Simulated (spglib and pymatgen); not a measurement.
Space group P-62m (No. 189); a = b = 7.424 Å, c = 3.956 Å, α = β = 90.00°, γ = 120.00°

```
atom  site  symmetry       x       y       z
----  ----  --------  ------  ------  ------
Ho      3f       m2m  0.0000  0.4054  0.0000
In      3g       m2m  0.2564  0.2564  0.5000
Ir      1a      -62m  0.0000  0.0000  0.0000
Ir      2d      -6..  0.3333  0.6667  0.5000
```

Problem. How many optical modes are there at Γ, of which symmetry, and which show in IR and Raman spectra?

Solution. Point group -6m2, 9 atoms in the primitive cell, 27 modes. Γ = 2A1' + 2A2' + 7E' + A1'' + 4A2'' + 2E''. Acoustic: E' + A2''. IR active: 6E' + 3A2''. Raman active: 2A1' + 6E' + 2E''. Silent: 2A2' + A1''. (Labels as in phonopy's character tables, standard setting.)

The structure is the DFT-relaxed one (GGA, GGA+U or r2SCAN) of Materials Project entry mp-13525. Analysis: spglib and pymatgen, 0.01 Å.
